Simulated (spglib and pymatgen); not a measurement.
# Be2Cr structure problem

Space group P6₃/mmc (No. 194); a = 4.3134 Å, b = 4.3134 Å, c = 7.0995 Å, α = 90.00°, β = 90.00°, γ = 120.00°

```tsv
atom	site	symmetry	x	y	z
Be	2a	-3m.	0.0000	0.0000	0.0000
Be	6h	mm2	0.3367	0.1684	0.2500
Cr	4f	3m.	0.3333	0.6667	0.0644
```

Compute the powder pattern for Cu Kα radiation (λ = 1.54184 Å).

Simulated powder pattern, Cu Kα, λ = 1.54184 Å (kinematic, ideal powder, no thermal factors, no anomalous dispersion; the 30 strongest lines at most, above 1 %, up to 2θ = 90°):

```
2θ (°)  d (Å)  I/Imax (%)         hkl
------  -----  ----------  ----------
23.82   3.735          70  (1 0 -1 0)
25.09   3.550          39      (0002)
26.97   3.306          50  (1 0 -1 1)
34.87   2.573          30  (1 0 -1 2)
41.89   2.157          87  (1 1 -2 0)
45.37   1.999         100  (1 0 -1 3)
48.76   1.868          15  (2 0 -2 0)
49.45   1.843          65  (1 1 -2 2)
50.53   1.806          22  (2 0 -2 1)
55.60   1.653         2.8  (2 0 -2 2)
63.45   1.466          19  (2 0 -2 3)
66.19   1.412         6.2  (2 1 -3 0)
67.66   1.385         6.0  (2 1 -3 1)
71.02   1.327          16  (1 0 -1 5)
71.98   1.312         5.8  (2 1 -3 2)
76.51   1.245          12  (3 0 -3 0)
78.96   1.212          32  (2 1 -3 3)
81.31   1.183         2.6      (0006)
82.01   1.175          13  (3 0 -3 2)
86.00   1.130          15  (2 0 -2 5)
86.22   1.128         2.9  (1 0 -1 6)
```

The structure is the DFT-relaxed one (GGA, GGA+U or r2SCAN) of Materials Project entry mp-30438. Worked out with spglib and pymatgen to 0.01 Å.
